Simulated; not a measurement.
# Y in place of Zr at several sites of a frame of glassy nearly rigid 77ZrO2-23SiO2 (mol %) from 1800 K (90 atoms), part 2 of 4

At which site of a frame of glassy nearly rigid 77ZrO2-23SiO2 (mol %) from 1800 K (90 atoms) does Y in place of Zr cost least, and what about the site decides it?

Kohn-Sham DFT, PBE, PAW (set soft_2), plane waves.

The cell: 23 Zr, 7 Si and 60 O. The network of bonds at the start is that of the classical potential that made the cell. Sampling is at Γ alone, for a cell whose shortest periodic width is 11 Å.

So far. Step 2 (Single point at the start): The r.m.s. force at the start is 1.9 eV/Å. Step 3 (Relaxation): The relaxation converged after 13 steps, 18.0 eV below its start, with a largest force component of 0.031 eV/Å.

## Step 4: Single point at the relaxed geometry

The electronic structure is read at the final geometry, in a run of its own.

input.yaml reads:

```yaml
crystal:
  lattice:
    - [10.716, 0.0, 0.0]
    - [0.0, 10.716, 0.0]
    - [0.0, 0.0, 10.716]
  atoms:
    - { symbol: Zr, position: [0.18176, 0.82732, 0.31931] }
    - { symbol: Zr, position: [0.99394, 0.3351, 0.42042] }
    - { symbol: Zr, position: [0.29715, 0.66079, 0.62777] }
    - { symbol: Zr, position: [0.4719, 0.8011, 0.40413] }
    - { symbol: Zr, position: [0.11574, 0.1212, 0.2162] }
    - { symbol: Zr, position: [0.6926, 0.7173, 0.63102] }
    [... 78 atom lines left out ...]
    - { symbol: O, position: [0.30828, 0.96474, 0.98847] }
    - { symbol: O, position: [0.98346, 0.46397, 0.03045] }
    - { symbol: O, position: [0.24968, 0.10889, 0.59136] }
    - { symbol: O, position: [0.59762, 0.61726, 0.78362] }
    - { symbol: O, position: [0.41148, 0.08151, 0.77668] }
    - { symbol: O, position: [0.12494, 0.14192, 0.8625] }
kpoints:
  mp_grid: { grid: [1, 1, 1] }
hamiltonian:
  xc: pbe
scf:
  occupations: { method: fermi_dirac, width: 0.025 }
output:
  forces: true
  stress: true
  populations: intrinsic
  dos:
    method: { smearing: { sigma: 0.1 } }
    de: 0.1
    projected: { site_lists: { O: [O], Si: [Si], Zr: [Zr] } }
  eigenvalues: true
  write_density: true
  write_potential: true
  volumetric_format: npy
```

Run with:

```console
dft run input.yaml --threads 4 --pin off --max-ram 8192MiB --backend cpu --events-out ev --progress --plain --runs-dir out
```

Numbers of over 12 decimals in the logs are rounded to 6 here.

The program printed:

```text
[...]
Crystal: 90 atoms, lattice volume = 1230.547 Å³
Basis set: ecut = 420 eV, 23871 PW (Γ), exchange–correlation on 144×144×144 points (8 copies of the dense FFT grid, shifted against one another)
Bands: 422, of which v1, the nominal top of the filled ones, is band 332 counted from 1 (331 counted from 0)
Symmetry: 1 space group operations
[...]
k-points: 1
[...]
SCF iter   1: F=—  HF=-134857.375773 eV  |F-HF|=—  |Δ(HF+E_count)|=         —  Δρ=3.57e-3  dr2=1.36e-1  ethr=1.77e-3  ⟨swp⟩=6.0  Hψ=1577  notcnv=0  defer=53
[...]
SCF iter  10: F=-134857.369418 eV  HF=-134857.369418 eV  |F-HF|=2.29e-8  |Δ(HF+E_count)|=   2.33e-7  Δρ=2.48e-6  dr2=7.00e-8  ethr=1.51e-11  ⟨swp⟩=17.0  Hψ=3249  notcnv=0
SCF 1 converged in 10 iterations: F = -134857.369418 eV  dr2 = 7.00e-8
[...]
SCF converged after 10 iterations
Free energy (F): -134857.369418 eV
[...]
Internal energy: -134857.369418 eV  (E = F + TS)
E sigma→0 (E₀):  -134857.369418 eV
Fermi energy:    8.659731 eV
[...]
--- Forces (eV/Å), atoms counted from 1 ---
  atom   1  Zr     0.00483354    -0.01033288    -0.00682347
  atom   2  Zr    -0.00456156    -0.00909860    -0.03063818
  atom   3  Zr     0.00946923     0.00024951    -0.01222992
  atom   4  Zr    -0.01231646    -0.00328160    -0.01781978
  atom   5  Zr     0.01593479    -0.00578378    -0.01893343
  atom   6  Zr    -0.01000619    -0.00548191    -0.00279688
  atom   7  Zr    -0.00103097     0.00169771     0.00880919
  atom   8  Zr    -0.00874994    -0.02627007     0.00197161
  atom   9  Zr    -0.01190448     0.01516319    -0.00159199
  atom  10  Zr     0.00898614     0.00077343     0.01585879
  atom  11  Zr     0.00138340    -0.00546292    -0.00010777
  atom  12  Zr    -0.01896137    -0.02516428     0.00357903
  atom  13  Zr     0.00390133    -0.01015970     0.01828114
  atom  14  Zr     0.01084267    -0.00342347     0.00062938
[...]
atom  89  O     -0.00032025    -0.00266619     0.00902657
  atom  90  O      0.01169536    -0.01356705    -0.00909688
  max |Σ_I F_I| component: 6.08e-5 eV/Å
--- Stress (GPa, compression-positive) ---
       -0.750294       1.050050       2.411310
        1.050050      -0.467696       0.294138
        2.411310       0.294138      -1.740226
  P = ⅓ Tr σ = -0.9861 GPa (-9.861 kbar)
--- Band table (eV) ---
[...]
--- intrinsic populations: 90 sites ---
  site symbol       q [e]
     0     Zr     10.5525
     1     Zr     10.4887
     2     Zr     10.4671
[...]
89      O      6.6566
  spilling = -0.000000 (of n_electrons = 664.000000)
```

Wall time 13 s (4 threads of AMD EPYC 9R14 (Zen 4), shared host); peak memory 1.8 GiB; 48 s of CPU time.

Numbers from this run:

- free energy: -134857.3694 eV
- free energy per atom: -1498.4152 eV/atom
- SCF cycles: 10
- pressure: -0.9861 GPa
- r.m.s. force component: 0.00848 eV/Å
- longest force: 0.03228 eV/Å
- Fermi energy: 8.66 eV
- gap (highest filled to lowest empty level): 3.746 eV

Intrinsic-atomic-orbital charges by element and coordination:

```tsv
element	coordination	atoms	mean charge (e)	spread	least	most
O	all	60	-0.760	0.0666	-0.886	-0.609
O	2	15	-0.738	0.091	-0.886	-0.609
O	3	41	-0.767	0.0545	-0.864	-0.680
O	4	4	-0.764	0.0521	-0.854	-0.730
Si	all	7	1.66	0.0237	1.63	1.70
Zr	all	23	1.48	0.0302	1.43	1.53
Zr	5	4	1.49	0.0248	1.45	1.52
Zr	6	13	1.48	0.0332	1.43	1.53
Zr	7	5	1.47	0.0136	1.45	1.49
Zr	8	1	1.52	0	1.52	1.52
```

Density of states as counts of states in windows of 1 eV (from the Fermi level), total and the larger projections:

```tsv
from (eV)	to (eV)	total	O p	Zr d
-10	-9	2.3	1.5	0.1
-9	-8	8.3	5.4	0.6
-8	-7	5.3	3.7	0.5
-7	-6	33.9	24.5	4.5
-6	-5	63.0	46.1	13.1
-5	-4	77.1	61.2	11.6
-4	-3	83.3	72.3	7.4
-3	-2	77.8	71.9	3.8
-2	-1	7.6	7.2	0.2
-1	1	0.0	0.0	0.0
1	2	3.3	0.4	2.7
2	3	51.6	5.4	42.6
3	4	56.6	8.0	43.0
4	5	48.9	8.3	32.4
```

Between -26 and -10 eV lie 121 more states.

The stored curve holds about 480 of the 664 electrons; the rest, give or take the few that broadening carries across the Fermi level, lie in deeper levels below its range.

The levels nearest the highest filled one (over half full), pooled over k-points and spins:

```tsv
level less the highest filled one (eV)	occupation
-0.234	2
-0.227	2
-0.164	2
-0.127	2
-0.0967	2
0	2
3.75	0
3.79	0
3.90	0
3.98	0
4.02	0
4.14	0
```

Electrostatic potential energy in the bc plane at fractional x = 0.709, with atoms of Zr and Si and O within 0.2 Å of it. With pseudopotentials it is smooth inside the atoms' cores, unlike the true potential.

Ten even steps from '_' (-51 eV) to '@' (14 eV), each cell a mean:
```
%%@@@@@@@@@@@@@@@@@@@@@@@@@@@@##--::++@@@@@@@@@@@@@@%%%%%%%%
##%%@@@@@@@@@@@@@@@@@@@@@@%%##**++**%%@@@@@@@@@@@@%%##++==++
==##@@@@@@@@@@@@@@@@@@%%%%##--..::++%%@@@@@@@@@@@@##==______
--##%%****%%@@@@@@@@@@##%%**..____--##@@@@@@@@@@@@##--______
++%%**----**@@@@@@@@@@@@@@##==::::++%%@@@@@@@@@@@@%%++::__..
%%%%%%++++##@@@@@@@@@@@@@@@@%%####%%@@@@@@%%@@@@@@@@%%##****
@@@@@@%%%%%%%%@@@@@@@@@@@@@@@@@@@@@@@@%%##****##%%@@@@%%%%%%
@@@@@@@@%%%%%%%%@@@@@@@@@@@@@@@@@@@@%%**::__..==##%%@@@@@@@@
@@@@@@@@%%%%%%@@@@@@@@@@@@@@@@@@@@@@##==______..**%%@@@@@@@@
@@@@%%##%%@@@@@@@@@@@@@@@@@@@@@@@@@@%%**..____--##%%@@@@@@@@
@@##--::==@@@@@@@@@@@@@@@@@@@@@@@@@@%%%%**==++##%%@@@@@@@@@@
@@##--::==@@@@@@@@@@@@%%##**##%%%%####%%%%%%%%%%%%%%@@@@@@@@
**####**%%@@@@@@@@@@%%**::__..****++++%%@@@@@@##==++%%%%%%##
..--**%%@@@@@@@@@@@@%%++..____==####%%@@@@@@@@##++**%%##++..
____==##@@@@@@@@@@@@%%##--::--**%%@@@@@@@@@@@@@@@@@@%%**::__
__..++%%@@@@@@@@@@@@@@%%**++##%%@@@@@@@@@@@@@@@@@@@@%%##--__
==**##%%%%@@@@@@@@@@@@++::::++@@@@@@@@@@@@@@@@@@@@@@@@%%##++
%%%%**----##@@@@@@@@@@++::::**@@@@@@@@@@@@@@@@@@@@@@@@@@@@%%
@@@@++..::**@@@@@@@@@@%%####%%@@@@@@@@@@%%%%%%%%%%@@@@@@@@@@
@@@@%%++**%%@@@@@@@@@@@@@@%%%%%%@@@@@@%%%%##****##%%@@@@@@@@
@@@@@@@@@@@@@@@@@@@@@@@@%%%%##%%%%@@@@@@%%**====**%%@@@@@@@@
@@@@@@@@@@@@@@@@@@@@@@@@%%%%%%%%%%@@@@@@%%**====**%%@@@@@@@@
@@@@@@@@@@@@@@@@@@@@@@@@@@@@@@%%####%%@@%%##**####%%@@@@@@@@
@@@@@@@@@@@@@@@@@@@@@@@@@@@@@@##--::++@@@@%%%%%%@@@@@@@@@@@@
```
Columns run along b (10.7 Å; values clipped at the 3rd and 97th percentile), rows up along c (10.7 Å). Atoms in or near the plane, at fractional coordinates: Zr at (0.72, 0.63), Zr at (0.94, 0.85), Zr at (0.00, 0.38), Si at (0.52, 0.85), Si at (0.44, 0.43), O at (0.57, 0.99), O at (0.10, 0.53), O at (0.12, 0.23), O at (0.42, 0.28).

Valence density in the bc plane at fractional x = 0.709, with atoms of Zr and Si and O within 0.2 Å of it. It is the smooth field of the valence electrons, not physical close to the nuclei.

Ten steps, logarithmic in the rise over the least value, from '_' (0.0 e/Å³) to '@' (6.1 e/Å³), each cell a mean:
```
..__________________......::==**@@@@%%++::..__..::--====--::
==::......________..----------++**##++--..____....::==******
**==------::......--==++++==----====--::..__......--**%%%%%%
##++++####++--....--++****++--..::----::....::::::==##%%%%@@
**++##@@@@##==::..::--======------==--::::::------==**%%%%%%
--==**##%%**==........::::::----==----::::::----------==++==
..::--==++==::..__________..::::----::--==++++==--::::::....
__..::::--::::..______________......::++##%%%%**==::....____
..::------::..____________________..--**%%%%@@%%++....______
::==****++==::..________________..::--++%%%%%%##==..________
--**%%@@%%++::..__....::::....::--======++****++----::..__..
==**@@@@%%++::....::----------==++##**++----==++**++==::..::
++++**##**--..__..::--==--::--++**%%##++--::==**%%##++----==
%%##++==--..______..::--::..::==++****==::::==**####++==**%%
%%%%**--..________..::--======--------::....--==++====++##@@
%%%%**--::..______..--++####++--::............::::::::==##%%
****++**++==::____..==##@@@@##==::....::::::..........::==**
--++##@@@@**--..__..==##@@@@##==::..::--==--::........::::::
::++%%@@@@##==..__..--++####++--::::--++++++--::............
..--**####++--..____..::------::::::--++++++++==--::......__
__..::----::........__....::--::::::::--==++****++--::..____
______................__..::----------::--++****++==--::..__
______________........____..--++****++--::--============::..
__________________________..--**@@@@%%++::..::::--==++==--..
```
Columns run along b (10.7 Å), rows up along c (10.7 Å). Atoms in or near the plane, at fractional coordinates: Zr at (0.72, 0.63), Zr at (0.94, 0.85), Zr at (0.00, 0.38), Si at (0.52, 0.85), Si at (0.44, 0.43), O at (0.57, 0.99), O at (0.10, 0.53), O at (0.12, 0.23), O at (0.42, 0.28).

The highest filled and lowest empty levels differ by 3.75 eV (at Γ alone); a semilocal functional tends to put such gaps too low. In a disordered cell it changes from sample to sample, and tail or defect levels can set it. Mean intrinsic-atomic-orbital charges: O -0.76, Si +1.66, Zr +1.48 e. The largest share in the top eV of filled states is O p (94 % of the projected weight), and in the lowest eV of empty states Zr d (84 % of the projected weight).

(Part 2 of 4 ends here.)

[Logs are printed without paths, hosts, clocks, repeated set-up lines and the standing remarks that a program may print on its own settings, such as how far it seeks lower states.]

[Hosts, paths, dates, database ids (printed as entryN), source tags and the programs' standing remarks are cut or masked in the printed files.]
